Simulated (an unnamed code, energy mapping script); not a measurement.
**Spin model of NiTeO4 monolayer from collinear orders**

Wanted: the magnetic order of NiTeO4 monolayer, its couplings and an estimate of its ordering temperature, by LDA+U (7.2 eV).

Calculated with the unnamed code; LDA with U = 7.2 eV on Ni d, ortho-atomic projectors, cold occupations, rVV10 dispersion; plane waves, U on orthogonalised atomic orbitals unless named otherwise, collinear spin, no spin–orbit coupling.

**1. The starting structure**

The cell holds 6 atoms: 1 Ni, 1 Te and 4 O. Its edges and angles: a = 5.365 Å, b = 3.096 Å, c = 17.154 Å, α = 90.0°, β = 90.0°, γ = 90.0°. It derives from NiTeO4. one layer cut from the bulk crystal, unrelaxed, 15 A of vacuum. Vacuum lies along c.

Coordinates:

```cif
data_structure
_symmetry_space_group_name_H-M 'P 1'
_symmetry_Int_Tables_number 1
_cell_length_a 5.3653
_cell_length_b 3.0959
_cell_length_c 17.1539
_cell_angle_alpha 90.000
_cell_angle_beta 90.000
_cell_angle_gamma 90.000
_cell_volume 284.93
loop_
_atom_site_label
_atom_site_type_symbol
_atom_site_fract_x
_atom_site_fract_y
_atom_site_fract_z
_atom_site_occupancy
Ni1 Ni 0.14192 0.00000 0.50024 1
Te2 Te 0.64179 0.50000 0.49978 1
O3 O 0.95214 0.50000 0.44693 1
O4 O 0.33179 0.50000 0.55310 1
O5 O 0.49874 0.00000 0.43722 1
O6 O 0.78515 0.00000 0.56278 1
```

The cell comes from a database of computed structures, and need not be the one that the compound takes in experiment.

The U corrects the self-interaction that lets semilocal functionals spread d and f electrons too far. Its value here is typed, not computed. Settings are also changed on purpose: cold occupations, rVV10 dispersion.

**2. Seed run in the crystal's own cell**

A corrected shell can settle in several orbital fillings. One parallel run, with an occupation width a fifth wider than the orders use, therefore is to supply the occupation matrices.

Input file input.yaml:

```yaml
crystal:
  lattice:
    - [5.365288, 0.0, 0.0]
    - [0.0, 3.095913, 0.0]
    - [0.0, 0.0, 17.153924]
  atoms:
    - { symbol: Ni, position: [0.141924, 0.0, 0.500243], spin: 2.0 }
    - { symbol: Te, position: [0.641794, 0.5, 0.499779] }
    - { symbol: O, position: [0.952144, 0.5, 0.446934] }
    - { symbol: O, position: [0.331786, 0.5, 0.553101] }
    - { symbol: O, position: [0.498742, 0.0, 0.437223] }
    - { symbol: O, position: [0.785146, 0.0, 0.562777] }
magnetization:
  spin_polarized: true
kpoints:
  mp_grid: { grid: [5, 8, 1] }
hamiltonian:
  xc: lda
  hubbard:
    sites: [{ species: Ni, l: d, u_eff: 7.2 }]
    projectors: ortho-atomic
  dispersion: rvv10
scf:
  occupations: { method: cold, width: 0.06 }
output:
  eigenvalues: true
```

The run is started by

```
$ dft run input.yaml --threads 4 --pin off --max-ram 8192MiB --backend cpu --events-out ev --progress --plain --runs-dir out
```

What it wrote:

```text
Error: inconsistent input (hamiltonian.dispersion, hamiltonian.xc): `dispersion: rvv10` has no canonical (b, C) pairing for the chosen semilocal exchange/correlation — only rPW86-x + PBE96-c (the original rVV10) and r²SCAN are tabulated
```

Run time: 0.03 s. Hardware: 4 threads of Arm Neoverse V1, shared host; peak memory 0.028 GiB.

The run ended with an error.

The program's message: “Error: inconsistent input (hamiltonian.dispersion, hamiltonian.xc): `dispersion: rvv10` has no canonical (b, C) pairing for the chosen semilocal exchange/correlation — only rPW86-x + PBE96-c (the orig …”

No matrices came of it, so the orders below start without them.

**3. Order 1: parallel, cell A of 12 atoms**

Each cell gets its own parallel run on the same mesh, so that most of the mesh error cancels in the differences.

Input file input.yaml:

```yaml
crystal:
  lattice:
    - [5.365288, 0.0, 0.0]
    - [0.0, 6.191826, 0.0]
    - [0.0, 0.0, 17.153924]
  atoms:
    - { symbol: Ni, position: [0.141924, 0.0, 0.500243], spin: 2.0 }
    - { symbol: Ni, position: [0.141924, 0.5, 0.500243], spin: 2.0 }
    - { symbol: Te, position: [0.641794, 0.25, 0.499779] }
    - { symbol: Te, position: [0.641794, 0.75, 0.499779] }
    - { symbol: O, position: [0.952144, 0.25, 0.446934] }
    - { symbol: O, position: [0.952144, 0.75, 0.446934] }
    - { symbol: O, position: [0.331786, 0.25, 0.553101] }
    - { symbol: O, position: [0.331786, 0.75, 0.553101] }
    - { symbol: O, position: [0.498742, 0.0, 0.437223] }
    - { symbol: O, position: [0.498742, 0.5, 0.437223] }
    - { symbol: O, position: [0.785146, 0.0, 0.562777] }
    - { symbol: O, position: [0.785146, 0.5, 0.562777] }
magnetization:
  spin_polarized: true
kpoints:
  mp_grid: { grid: [5, 4, 1] }
hamiltonian:
  xc: lda
  hubbard:
    sites: [{ species: Ni, l: d, u_eff: 7.2 }]
    projectors: ortho-atomic
  dispersion: rvv10
scf:
  occupations: { method: cold, width: 0.05 }
output:
  eigenvalues: true
```

What it wrote:

```text
Error: inconsistent input (hamiltonian.dispersion, hamiltonian.xc): `dispersion: rvv10` has no canonical (b, C) pairing for the chosen semilocal exchange/correlation — only rPW86-x + PBE96-c (the original rVV10) and r²SCAN are tabulated
```

Run time: 0.02 s. Hardware: 4 threads; peak memory 0.029 GiB.

The run ended with an error.

The program's message: “Error: inconsistent input (hamiltonian.dispersion, hamiltonian.xc): `dispersion: rvv10` has no canonical (b, C) pairing for the chosen semilocal exchange/correlation — only rPW86-x + PBE96-c (the orig …”

**4. Parallel start in cell B (12 atoms)**

The parallel order again, as the reference for this cell.

input.yaml, the sections that differ from step 3:

```yaml
crystal:
  lattice:
    - [10.730576, 0.0, 0.0]
    - [0.0, 3.095913, 0.0]
    - [0.0, 0.0, 17.153924]
  atoms:
    - { symbol: Ni, position: [0.070962, 0.0, 0.500243], spin: 2.0 }
    - { symbol: Ni, position: [0.570962, 0.0, 0.500243], spin: 2.0 }
    - { symbol: Te, position: [0.320897, 0.5, 0.499779] }
    - { symbol: Te, position: [0.820897, 0.5, 0.499779] }
    - { symbol: O, position: [0.476072, 0.5, 0.446934] }
    - { symbol: O, position: [0.976072, 0.5, 0.446934] }
    - { symbol: O, position: [0.165893, 0.5, 0.553101] }
    - { symbol: O, position: [0.665893, 0.5, 0.553101] }
    - { symbol: O, position: [0.249371, 0.0, 0.437223] }
    - { symbol: O, position: [0.749371, 0.0, 0.437223] }
    - { symbol: O, position: [0.392573, 0.0, 0.562777] }
    - { symbol: O, position: [0.892573, 0.0, 0.562777] }
kpoints:
  mp_grid: { grid: [3, 8, 1] }
# magnetization, hamiltonian, scf, output: as in step 3
```

What it wrote:

```text
Error: inconsistent input (hamiltonian.dispersion, hamiltonian.xc): `dispersion: rvv10` has no canonical (b, C) pairing for the chosen semilocal exchange/correlation — only rPW86-x + PBE96-c (the original rVV10) and r²SCAN are tabulated
```

It took 0.02 s on 4 threads; peak memory 0.029 GiB.

The run ended with an error.

The program's message: “Error: inconsistent input (hamiltonian.dispersion, hamiltonian.xc): `dispersion: rvv10` has no canonical (b, C) pairing for the chosen semilocal exchange/correlation — only rPW86-x + PBE96-c (the orig …”

**5. Parallel start in cell C (12 atoms)**

The parallel order again, as the reference for this cell.

input.yaml, the sections that differ from step 4:

```yaml
crystal:
  lattice:
    - [5.365288, 3.095913, 0.0]
    - [0.0, 6.191826, 0.0]
    - [0.0, 0.0, 17.153924]
  atoms:
    - { symbol: Ni, position: [0.141924, 0.929038, 0.500243], spin: 2.0 }
    - { symbol: Ni, position: [0.141924, 0.429038, 0.500243], spin: 2.0 }
    - { symbol: Te, position: [0.641794, 0.929103, 0.499779] }
    - { symbol: Te, position: [0.641794, 0.429103, 0.499779] }
    - { symbol: O, position: [0.952144, 0.773928, 0.446934] }
    - { symbol: O, position: [0.952144, 0.273928, 0.446934] }
    - { symbol: O, position: [0.331786, 0.084107, 0.553101] }
    - { symbol: O, position: [0.331786, 0.584107, 0.553101] }
    - { symbol: O, position: [0.498742, 0.750629, 0.437223] }
    - { symbol: O, position: [0.498742, 0.250629, 0.437223] }
    - { symbol: O, position: [0.785146, 0.607427, 0.562777] }
    - { symbol: O, position: [0.785146, 0.107427, 0.562777] }
kpoints:
  mp_grid: { grid: [5, 5, 1] }
# magnetization, hamiltonian, scf, output: as in step 4
```

What it wrote:

```text
Error: inconsistent input (hamiltonian.dispersion, hamiltonian.xc): `dispersion: rvv10` has no canonical (b, C) pairing for the chosen semilocal exchange/correlation — only rPW86-x + PBE96-c (the original rVV10) and r²SCAN are tabulated
```

Wall time 0.02 s (4 threads); peak memory 0.029 GiB.

The run ended with an error.

The program's message: “Error: inconsistent input (hamiltonian.dispersion, hamiltonian.xc): `dispersion: rvv10` has no canonical (b, C) pairing for the chosen semilocal exchange/correlation — only rPW86-x + PBE96-c (the orig …”

**6. Order 4: parallel, cell D of 18 atoms**

A new cell needs its own zero of energy.

Input file input.yaml:

```yaml
crystal:
  lattice:
    - [5.365288, 0.0, 0.0]
    - [0.0, 9.287739, 0.0]
    - [0.0, 0.0, 17.153924]
  atoms:
    - { symbol: Ni, position: [0.141924, 0.0, 0.500243], spin: 2.0 }
    - { symbol: Ni, position: [0.141924, 0.333333333, 0.500243], spin: 2.0 }
    - { symbol: Ni, position: [0.141924, 0.666666667, 0.500243], spin: 2.0 }
    - { symbol: Te, position: [0.641794, 0.166666667, 0.499779] }
    - { symbol: Te, position: [0.641794, 0.5, 0.499779] }
    - { symbol: Te, position: [0.641794, 0.833333333, 0.499779] }
    - { symbol: O, position: [0.952144, 0.166666667, 0.446934] }
    - { symbol: O, position: [0.952144, 0.5, 0.446934] }
    - { symbol: O, position: [0.952144, 0.833333333, 0.446934] }
    - { symbol: O, position: [0.331786, 0.166666667, 0.553101] }
    - { symbol: O, position: [0.331786, 0.5, 0.553101] }
    - { symbol: O, position: [0.331786, 0.833333333, 0.553101] }
    - { symbol: O, position: [0.498742, 0.0, 0.437223] }
    - { symbol: O, position: [0.498742, 0.333333333, 0.437223] }
    - { symbol: O, position: [0.498742, 0.666666667, 0.437223] }
    - { symbol: O, position: [0.785146, 0.0, 0.562777] }
    - { symbol: O, position: [0.785146, 0.333333333, 0.562777] }
    - { symbol: O, position: [0.785146, 0.666666667, 0.562777] }
magnetization:
  spin_polarized: true
kpoints:
  mp_grid: { grid: [5, 3, 1] }
hamiltonian:
  xc: lda
  hubbard:
    sites: [{ species: Ni, l: d, u_eff: 7.2 }]
    projectors: ortho-atomic
  dispersion: rvv10
scf:
  occupations: { method: cold, width: 0.05 }
output:
  eigenvalues: true
```

What it wrote:

```text
Error: inconsistent input (hamiltonian.dispersion, hamiltonian.xc): `dispersion: rvv10` has no canonical (b, C) pairing for the chosen semilocal exchange/correlation — only rPW86-x + PBE96-c (the original rVV10) and r²SCAN are tabulated
```

It took 0.02 s on 4 threads; peak memory 0.029 GiB.

The run ended with an error.

The program's message: “Error: inconsistent input (hamiltonian.dispersion, hamiltonian.xc): `dispersion: rvv10` has no canonical (b, C) pairing for the chosen semilocal exchange/correlation — only rPW86-x + PBE96-c (the orig …”

**7. Run 5 (parallel; cell E, 18 atoms)**

The parallel order again, as the reference for this cell.

Input file input.yaml:

```yaml
crystal:
  lattice:
    - [16.095864, 0.0, 0.0]
    - [0.0, 3.095913, 0.0]
    - [0.0, 0.0, 17.153924]
  atoms:
    - { symbol: Ni, position: [0.047308, 0.0, 0.500243], spin: 2.0 }
    - { symbol: Ni, position: [0.380641333, 0.0, 0.500243], spin: 2.0 }
    - { symbol: Ni, position: [0.713974667, 0.0, 0.500243], spin: 2.0 }
    - { symbol: Te, position: [0.213931333, 0.5, 0.499779] }
    - { symbol: Te, position: [0.547264667, 0.5, 0.499779] }
    - { symbol: Te, position: [0.880598, 0.5, 0.499779] }
    - { symbol: O, position: [0.317381333, 0.5, 0.446934] }
    - { symbol: O, position: [0.650714667, 0.5, 0.446934] }
    - { symbol: O, position: [0.984048, 0.5, 0.446934] }
    - { symbol: O, position: [0.110595333, 0.5, 0.553101] }
    - { symbol: O, position: [0.443928667, 0.5, 0.553101] }
    - { symbol: O, position: [0.777262, 0.5, 0.553101] }
    - { symbol: O, position: [0.166247333, 0.0, 0.437223] }
    - { symbol: O, position: [0.499580667, 0.0, 0.437223] }
    - { symbol: O, position: [0.832914, 0.0, 0.437223] }
    - { symbol: O, position: [0.261715333, 0.0, 0.562777] }
    - { symbol: O, position: [0.595048667, 0.0, 0.562777] }
    - { symbol: O, position: [0.928382, 0.0, 0.562777] }
magnetization:
  spin_polarized: true
kpoints:
  mp_grid: { grid: [2, 8, 1] }
hamiltonian:
  xc: lda
  hubbard:
    sites: [{ species: Ni, l: d, u_eff: 7.2 }]
    projectors: ortho-atomic
  dispersion: rvv10
scf:
  occupations: { method: cold, width: 0.05 }
output:
  eigenvalues: true
```

What it wrote:

```text
Error: inconsistent input (hamiltonian.dispersion, hamiltonian.xc): `dispersion: rvv10` has no canonical (b, C) pairing for the chosen semilocal exchange/correlation — only rPW86-x + PBE96-c (the original rVV10) and r²SCAN are tabulated
```

Elapsed: 0.02 s, on 4 threads; peak memory 0.029 GiB.

The run ended with an error.

The program's message: “Error: inconsistent input (hamiltonian.dispersion, hamiltonian.xc): `dispersion: rvv10` has no canonical (b, C) pairing for the chosen semilocal exchange/correlation — only rPW86-x + PBE96-c (the orig …”

**8. The fit**

Each energy difference is a sum of couplings weighted by the pairs that the order reverses. A few near shells are fitted to the differences by least squares. Energies are those extrapolated to zero occupation width, not the free energies F.

No pair of orders in one cell converged with its signs kept, so no coupling can be fitted.

**9. Results**

```yaml
couplings: not obtained
```

**Reading.** The program refused these inputs, so nothing was computed.

[Logs and program files are shortened in this print: banners, set-up blocks, solver, clock and traceback lines can be left out without a mark of their own.]

[Logs are printed without paths, hosts, clocks, repeated set-up lines and the standing remarks that a program may print on its own settings, such as how far it seeks lower states.]

[Hosts, paths, dates, database ids (printed as entryN), source tags and the programs' standing remarks are cut or masked in the printed files.]

[Where a cell is said to come from a database of computed structures, the database is the Materials Project.]
